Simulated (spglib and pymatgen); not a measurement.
## CuI structure problem

```cif
data_Cu12I12
_chemical_formula_sum 'Cu12 I12'
_space_group_name_H-M_alt 'R3m :H'
_space_group_IT_number 160
_space_group_name_Hall 'R 3 -2"'
_cell_length_a 4.24743
_cell_length_b 4.24743
_cell_length_c 41.81775
_cell_angle_alpha 90.000
_cell_angle_beta 90.000
_cell_angle_gamma 120.000
loop_
_atom_site_label
_atom_site_type_symbol
_atom_site_symmetry_multiplicity
_atom_site_Wyckoff_symbol
_atom_site_fract_x
_atom_site_fract_y
_atom_site_fract_z
_atom_site_occupancy
Cu1 Cu 3 a 0.00000 0.00000 0.27020 1
Cu2 Cu 3 a 0.00000 0.00000 0.43753 1
Cu3 Cu 3 a 0.00000 0.00000 0.68697 1
Cu4 Cu 3 a 0.00000 0.00000 0.85387 1
I1 I 3 a 0.00000 0.00000 0.20820 1
I2 I 3 a 0.00000 0.00000 0.37513 1
I3 I 3 a 0.00000 0.00000 0.62483 1
I4 I 3 a 0.00000 0.00000 0.79177 1
```

### Question
List the strongest reflections for Cu Kα radiation (λ = 1.54184 Å).

### Answer
Simulated powder pattern, Cu Kα, λ = 1.54184 Å (kinematic, ideal powder, no thermal factors, no anomalous dispersion; the 30 strongest lines at most, above 1 %, up to 2θ = 90°):

```json
[
 {"2θ (°)": "24.29", "I/Imax (%)": "22", "hkl": "(1 0 -1 1)"},
 {"2θ (°)": "24.57", "I/Imax (%)": "71", "hkl": "(0 1 -1 2)"},
 {"2θ (°)": "25.56", "I/Imax (%)": "71", "hkl": "(0 0 0 12)"},
 {"2θ (°)": "25.67", "I/Imax (%)": "14", "hkl": "(1 0 -1 4)"},
 {"2θ (°)": "26.47", "I/Imax (%)": "95", "hkl": "(0 1 -1 5)"},
 {"2θ (°)": "28.50", "I/Imax (%)": "25", "hkl": "(1 0 -1 7)"},
 {"2θ (°)": "32.42", "I/Imax (%)": "8.6", "hkl": "(1 0 -1 10)"},
 {"2θ (°)": "37.13", "I/Imax (%)": "5.3", "hkl": "(1 0 -1 13)"},
 {"2θ (°)": "38.84", "I/Imax (%)": "20", "hkl": "(0 1 -1 14)"},
 {"2θ (°)": "42.43", "I/Imax (%)": "6.6", "hkl": "(1 0 -1 16)"},
 {"2θ (°)": "42.57", "I/Imax (%)": "100", "hkl": "(1 1 -2 0)"},
 {"2θ (°)": "44.30", "I/Imax (%)": "62", "hkl": "(0 1 -1 17)"},
 {"2θ (°)": "48.18", "I/Imax (%)": "35", "hkl": "(1 0 -1 19)"},
 {"2θ (°)": "49.77", "I/Imax (%)": "10", "hkl": "(2 0 -2 2)"},
 {"2θ (°)": "50.31", "I/Imax (%)": "64", "hkl": "(1 1 -2 12)"},
 {"2θ (°)": "50.83", "I/Imax (%)": "15", "hkl": "(2 0 -2 5)"},
 {"2θ (°)": "52.03", "I/Imax (%)": "4.7", "hkl": "(0 2 -2 7)"},
 {"2θ (°)": "58.98", "I/Imax (%)": "5.6", "hkl": "(2 0 -2 14)"},
 {"2θ (°)": "63.12", "I/Imax (%)": "21", "hkl": "(2 0 -2 17)"},
 {"2θ (°)": "66.22", "I/Imax (%)": "13", "hkl": "(0 2 -2 19)"},
 {"2θ (°)": "67.52", "I/Imax (%)": "7.9", "hkl": "(1 2 -3 2)"},
 {"2θ (°)": "68.40", "I/Imax (%)": "13", "hkl": "(1 2 -3 5)"},
 {"2θ (°)": "70.09", "I/Imax (%)": "11", "hkl": "(0 1 -1 29)"},
 {"2θ (°)": "74.99", "I/Imax (%)": "11", "hkl": "(1 0 -1 31)"},
 {"2θ (°)": "75.41", "I/Imax (%)": "5.3", "hkl": "(1 2 -3 14)"},
 {"2θ (°)": "77.92", "I/Imax (%)": "16", "hkl": "(3 0 -3 0)"},
 {"2θ (°)": "79.13", "I/Imax (%)": "21", "hkl": "(1 2 -3 17)"},
 {"2θ (°)": "81.97", "I/Imax (%)": "14", "hkl": "(2 1 -3 19)"},
 {"2θ (°)": "83.60", "I/Imax (%)": "15", "hkl": "(3 0 -3 12)+(0 3 -3 12)"},
 {"2θ (°)": "85.59", "I/Imax (%)": "6.4", "hkl": "(2 0 -2 29)"}
]
```

Coordinates from mp-32750 of the Materials Project (computed, not measured). Worked out with spglib and pymatgen to 0.01 Å.
